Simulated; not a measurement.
**Unnamed-code run on SrFe3 (I4/mmm, 4 atoms in the cell): self-consistent single point**

Method of the run: PBE (plane waves, PAW; the unnamed code).

This input was run:

Input for the unnamed code:
```yaml
# SrFe3
crystal:
  lattice:
    - [-2.152491, 2.152491, 4.794553]
    - [2.152491, -2.152491, 4.794553]
    - [2.152491, 2.152491, -4.794553]
  atoms:
    - { symbol: Fe, position_ang: [0.000000, 0.000000, 4.794553], spin: 4.0 }
    - { symbol: Fe, position_ang: [-0.000000, 2.152491, 2.397276], spin: 4.0 }
    - { symbol: Fe, position_ang: [2.152491, 0.000000, 2.397276], spin: 4.0 }
    - { symbol: Sr, position_ang: [0.000000, 0.000000, 0.000000] }
basis:
  ecutwfc: 420.0 eV
kpoints:
  mp_grid: { grid: [8, 8, 8] }
hamiltonian:
  xc: pbe
  pseudopotentials: { kind: paw }
magnetization:
  spin_polarized: true
scf:
  occupations: { method: fermi_dirac, width: 0.1 eV }
output:
  forces: true
  eigenvalues: true
  stress: true
```

The program printed (abridged):

```
WARN dft: RAYON_NUM_THREADS=1 ignored (pool sized by the plan → 1); use --threads N
Pseudopotentials: kind: paw
Pseudopotential: Fe, paw, valence charge 16
Pseudopotential: Sr, paw, valence charge 10
Crystal: 4 atoms, lattice volume = 88.857 Å³
Basis set: ecut = 420 eV, 1737 PW (Γ), exchange–correlation on 80×80×80 points (8 copies of the dense FFT grid, shifted against one another)
Bands: 42, of which v1, the nominal top of the filled ones, is band 29 counted from 1 (28 counted from 0)
Symmetry: 16 space group operations
Space group: I4/mmm (ITA 139), of the structure as read, at distance tolerance 4.5e-5 Å
Magnetic group: BNS 139.531 (UNI 1191), of the structure as read, at distance tolerance 4.5e-5 Å
k-points: 59 of 512
Initial density: superposition of atomic densities (chi_scale 0.1, normalization cell, long waves kept (reshape's long-wave potential 0.00 eV rms))
Starting moments: Σ|m| = 12 μB on 3 of 4 sites
Initial wavefunctions: pseudopotential atomic-orbital guess
Eigensolver: davidson
Functional: x = pbe(κ = 0.804, μ = 0.2195149727645171), c = pbe(β = 0.06672455060314922)
SCF iter   1: F=—  HF=-16982.119324 eV  |F-HF|=—  |Δ(HF+E_count)|=         —  Δρ=6.70e-2 (↑6.70e-2 ↓2.53e-2)  dr2=6.31e0  dr2_m=8.23e-1  M=9.747 μB ∫|m|=10.439 μB  β_m=0.30  ethr=3.10e-3  ⟨swp⟩=8.1  Hψ=23827  notcnv=0
Mixer restart at iter 1: flushing history
all-band conjugate gradients solve this SCF's bands
preconditioner: auto → Kerker (q_TF=auto, 2.541 Å⁻¹)
spin=Collinear: Kerker preconditioning applied to the charge; magnetization (m = ρ↑ − ρ↓) channel mixes plain (no charge-response kernel on spin).
SCF iter   2: F=—  HF=-16980.781007 eV  |F-HF|=—  |Δ(HF+E_count)|=    1.34e0  Δρ=3.15e-2 (↑3.15e-2 ↓2.11e-2)  dr2=1.14e0  dr2_m=4.75e-1  M=9.470 μB ∫|m|=10.194 μB  β_m=0.40  ethr=3.10e-3  ⟨swp⟩=2.4  Hψ=8729  notcnv=0  defer=145
SCF iter   3: F=—  HF=-16980.816560 eV  |F-HF|=—  |Δ(HF+E_count)|=   3.56e-2  Δρ=2.01e-2 (↑1.65e-2 ↓2.01e-2)  dr2=1.98e-1  dr2_m=2.48e-1  M=9.087 μB ∫|m|=9.905 μB  β_m=0.67  ethr=1.97e-3  ⟨swp⟩=2.2  Hψ=6277  notcnv=0  defer=151
SCF iter   4: F=—  HF=-16981.314011 eV  |F-HF|=—  |Δ(HF+E_count)|=   4.97e-1  Δρ=1.63e-2 (↑3.85e-3 ↓1.63e-2)  dr2=2.79e-1  dr2_m=4.79e-2  M=8.440 μB ∫|m|=9.432 μB  β_m=0.84  ethr=3.41e-4  ⟨swp⟩=2.6  Hψ=8622  notcnv=0  defer=154
SCF iter   5: F=—  HF=-16981.316267 eV  |F-HF|=—  |Δ(HF+E_count)|=   2.26e-3  Δρ=9.59e-3 (↑5.01e-3 ↓9.59e-3)  dr2=1.26e-1  dr2_m=6.24e-3  M=8.358 μB ∫|m|=9.386 μB  β_m=0.87  ethr=3.41e-4  ⟨swp⟩=2.4  Hψ=9452  notcnv=0  defer=171
SCF iter   6: F=—  HF=-16981.324924 eV  |F-HF|=—  |Δ(HF+E_count)|=   8.66e-3  Δρ=5.06e-3 (↑3.32e-3 ↓5.06e-3)  dr2=3.74e-2  dr2_m=1.32e-3  M=8.390 μB ∫|m|=9.412 μB  β_m=0.71  ethr=2.17e-4  ⟨swp⟩=2.0  Hψ=9120  notcnv=0  defer=195
SCF iter   7: F=—  HF=-16981.323394 eV  |F-HF|=—  |Δ(HF+E_count)|=   1.53e-3  Δρ=1.52e-3 (↑4.29e-4 ↓1.52e-3)  dr2=1.56e-3  dr2_m=4.48e-4  M=8.413 μB ∫|m|=9.429 μB  β_m=0.86  ethr=6.45e-5  ⟨swp⟩=2.0  Hψ=7803  notcnv=0  defer=198
   [... 4 lines left out ...]
SCF iter  12: F=—  HF=-16981.324764 eV  |F-HF|=—  |Δ(HF+E_count)|=   6.57e-6  Δρ=1.54e-4 (↑4.38e-5 ↓1.54e-4)  dr2=2.56e-5  dr2_m=4.67e-6  M=8.417 μB ∫|m|=9.424 μB  β_m=1.00  ethr=8.20e-8  ⟨swp⟩=2.0  Hψ=7799  notcnv=0  defer=198
SCF iter  13: F=—  HF=-16981.324765 eV  |F-HF|=—  |Δ(HF+E_count)|=   1.63e-6  Δρ=2.83e-5 (↑9.27e-6 ↓2.83e-5)  dr2=3.18e-7  dr2_m=1.97e-7  M=8.417 μB ∫|m|=9.424 μB  β_m=1.00  ethr=4.41e-8  ⟨swp⟩=2.0  Hψ=6240  notcnv=0  defer=198
SCF iter  14: F=—  HF=-16981.324766 eV  |F-HF|=—  |Δ(HF+E_count)|=   7.70e-7  Δρ=3.25e-5 (↑1.53e-5 ↓3.25e-5)  dr2=1.72e-6  dr2_m=8.02e-8  M=8.417 μB ∫|m|=9.424 μB  β_m=1.00  ethr=5.48e-10  ⟨swp⟩=2.0  Hψ=8819  notcnv=0  defer=198
SCF iter  15: F=—  HF=-16981.324766 eV  |F-HF|=—  |Δ(HF+E_count)|=   3.21e-8  Δρ=9.39e-6 (↑2.95e-6 ↓9.39e-6)  dr2=1.16e-7  dr2_m=1.51e-8  M=8.417 μB ∫|m|=9.424 μB  β_m=1.00  ethr=5.48e-10  ⟨swp⟩=2.0  Hψ=8124  notcnv=0  defer=198
SCF iter  16: F=—  HF=-16981.324766 eV  |F-HF|=—  |Δ(HF+E_count)|=   2.36e-9  Δρ=2.02e-6 (↑3.77e-7 ↓2.02e-6)  dr2=4.49e-9  dr2_m=8.88e-10  M=8.417 μB ∫|m|=9.424 μB  β_m=1.00  ethr=1.99e-10  ⟨swp⟩=2.0  Hψ=6425  notcnv=0  defer=198
SCF iter  17: F=-16981.324766 eV  HF=-16981.324766 eV  |F-HF|=6.18e-8  |Δ(HF+E_count)|=   3.08e-9  Δρ=6.63e-6 (↑7.60e-7 ↓6.63e-6)  dr2=6.56e-8  dr2_m=7.11e-9  M=8.417 μB ∫|m|=9.424 μB  ethr=7.74e-12  ⟨swp⟩=7.7  Hψ=15601  notcnv=0
SCF 1 converged in 17 iterations: F = -16981.324766 eV  dr2 = 6.56e-8
SCF converged after 17 iterations
Magnetization: 8.4174 μB (33.2087 up, 24.7913 down)
Absolute magnetization: 9.4237 μB (∫|ρ↑−ρ↓|, with the PAW one-centre terms)
Spin contamination: 0.4171 ħ² per cell (⟨S²⟩ above its minimum at these occupations)
Per-site moments (μB) at R_I (Å): [(2.911655338130729, 1.2556838105979857), (2.9879757924508796, 1.2556838105979855), (2.9879757924508796, 1.2556838105979855), (-0.08983705176965257, 1.2556838105979857)]
Free energy (F): -16981.324766 eV
Harris-Foulkes:  -16981.324766 eV  (|F-HF|=6.18e-8)
Internal energy: -16981.107666 eV  (E = F + TS)
E sigma→0 (E₀):  -16981.216216 eV
Entropy (-TS):   -0.217099 eV (-54.275 meV/atom)
Fermi energy:    9.734853 eV
--- Per-component energies (eV) ---
  E_band       = -1135.226382
  E_kinetic    = 1273.678395
  E_local      = -9266.312356  (includes V_loc(G=0)·N_el)
  E_nonlocal   = 884.566516
  E_hartree    = 3767.534330
  E_xc         = -514.039703
  E_vxc        = -599.805885  (∫ρ·V_xc dr)
  E_paw        = -6808.712400  (= ΣΔE_a)
  E_vpaw       = -962.424664  (= ΣTr[D̂ρ^β])
  E_aug_tail   = 0.002832  (compensation charges beyond the density's cutoff)
  E_ewald      = -6317.825279
  E_smearing   = -0.217099  (= −TS)
  E_closure    = -0.000000  (closes the sum)
  Σ components = -16981.324766   (vs F -16981.324766, Δ=0.00e0)
--- Forces (eV/Å), atoms counted from 1 ---
  atom   1  Fe     0.00000000     0.00000000     0.00000000
   [... zero for the other atoms too ...]
  max |Σ_I F_I| component: 8.67e-18 eV/Å
--- Stress (GPa, compression-positive) ---
       -8.756403      -0.000000       0.000000
       -0.000000      -8.756403      -0.000000
       -0.000000      -0.000000     -10.762261
  P = ⅓ Tr σ = -9.4250 GPa (-94.250 kbar)
  The stress holds the Pulay correction. Without it, at fixed plane waves, as pw.x and ABINIT print it: P = -9.4579 GPa
--- Band table (eV; the first three rows and the last of 118) ---
  k-point 0 ↑: bands = ["-78.9261", "-78.9227", "-78.8564", "-44.9831", "-44.9813", "-44.9813", "-44.9784", "-44.9596", "-44.9596", "-44.9515", "-44.9515", "-44.8441", "-24.8064", "-6.9181", "-6.8982", "-6.8982", "4.0260", "6.3306", "6.4838", [...]
  k-point 1 ↑: bands = ["-78.9259", "-78.9230", "-78.8564", "-44.9828", "-44.9816", "-44.9789", "-44.9777", "-44.9628", "-44.9592", "-44.9520", "-44.9514", "-44.8442", "-24.8046", "-6.9252", "-6.9156", "-6.9151", "4.3337", "6.4511", "6.5694", [...]
  k-point 2 ↑: bands = ["-78.9253", "-78.9236", "-78.8565", "-44.9826", "-44.9817", "-44.9802", "-44.9712", "-44.9689", "-44.9581", "-44.9525", "-44.9513", "-44.8443", "-24.8006", "-6.9773", "-6.9552", "-6.9095", "5.1642", "6.6375", "6.7328", [...]
  k-point 58 ↓: bands = ["-75.6294", "-75.5931", "-75.5891", "-41.8094", "-41.8094", "-41.7416", "-41.7363", "-41.7097", "-41.7097", "-41.6824", "-41.6824", "-41.6502", "-24.8585", "-7.0235", "-6.9747", "-6.9747", "5.8816", "6.0575", "7.8443", [...]
```

The run converged in 17 iterations.

The starting cell was generated: these elements placed on a structure prototype, without a prior relaxation; it need not be a known phase or ordering of this composition. The magnetic order is the one reached from the typed start; others were not searched systematically. With a pressure of about -9 GPa the cell is away from its equilibrium volume at this level. The unnamed code's pressure includes its estimate of the finite-basis (Pulay) stress.

Cost on one core of a shared machine: roughly 50 s.
